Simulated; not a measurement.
Optimised geometry of a nanostructure in its periodic cell:

```yaml
crystal:
  lattice:
    - [3.86787, 0.00000, 0.00000]
    - [-1.93394, 3.34968, 0.00000]
    - [0.00000, 0.00000, 37.70000]
  atoms:
    - { symbol: Si, position: [0.00000, 0.00000, 0.22540] }
    - { symbol: Si, position: [0.33333, 0.66667, 0.24588] }
    - { symbol: Si, position: [0.33333, 0.66667, 0.30881] }
    - { symbol: Si, position: [0.66667, 0.33333, 0.32973] }
    - { symbol: Si, position: [0.66667, 0.33333, 0.39253] }
    - { symbol: Si, position: [0.00000, 0.00000, 0.41345] }
    - { symbol: Si, position: [0.00000, 0.00000, 0.47628] }
    - { symbol: Si, position: [0.33333, 0.66667, 0.49720] }
    - { symbol: Si, position: [0.33333, 0.66667, 0.56003] }
    - { symbol: Si, position: [0.66667, 0.33333, 0.58095] }
    - { symbol: Si, position: [0.66667, 0.33333, 0.64375] }
    - { symbol: Si, position: [0.00000, 0.00000, 0.66467] }
    - { symbol: Si, position: [0.00000, 0.00000, 0.72760] }
    - { symbol: Si, position: [0.33333, 0.66667, 0.74807] }
    - { symbol: Cl, position: [0.00000, 0.00000, 0.17034] }
    - { symbol: Cl, position: [0.33333, 0.66667, 0.80314] }
```

k-points: Γ-centred 8×8×1 mesh; occupations: Fermi-Dirac, 0.020 eV; spin polarisation not allowed. Scalar-relativistic, no spin-orbit coupling.

 The relaxation kept the symmetry of its start, so a lower minimum of less symmetry isn't excluded. The in-plane lattice is held at the bulk value.

### Question
Is it metallic, and what gap and level positions does PBE run with an electronic-structure code give?

### Answer

- electronic character: not metallic
- Kohn-Sham band gap: 0.76 eV
- character of the gap on the mesh and a band path of the cell's zone: indirect
- k-point of the valence-band top (reciprocal lattice units): (0.000, 0.000, 0.000)
- k-point of the conduction-band bottom (reciprocal lattice units): (0.444, 0.000, 0.000)
- depth of the highest filled level under the vacuum level: 5.74 eV
- depth of the lowest empty level under the vacuum level: 4.98 eV
- weight of the highest filled level on the outer atoms and the ending: 0.19
- weight of the lowest empty level on the outer atoms and the ending: 0.05
- hole mass of the top band at the zone centre: 1.0 mₑ along the first reciprocal vector, 1.0 mₑ along the second reciprocal vector
